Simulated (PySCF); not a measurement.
Gas-phase reaction: 2 SiF2(OH)2 ⇌ SiHF3 + SiH3F + 2 O2

Computed with PySCF (xtb for GFN2) and rigid-rotor harmonic-oscillator thermochemistry at 1 bar. † marks an energy on the PBE0/def2-TZVP geometry and frequencies; other levels use their own. Open shells (unrestricted): O2 (multiplicity 3); the rest are closed-shell singlets. GFN2 has no spin-polarisation term. SiF2(OH)2: computed as isolated molecules; such fragments, hydroxides, amides, oligomers or adducts are transient or little studied in the gas.

ωB97M-V/def2-TZVP† gives ΔH°(298 K) = 1354 kJ.

Question: What do PBE/def2-SVP, PBE0/def2-QZVP†, GFN2-xTB give?

Answer: PBE/def2-SVP: 1157 kJ; PBE0/def2-QZVP†: 1320 kJ; GFN2-xTB: 1641 kJ. For scale, ΔH°(298 K) is 1354 kJ at this level, 1300 kJ at ωB97X-V/def2-TZVP†, and runs from 1129 to 1641 kJ over the 20 levels computed.
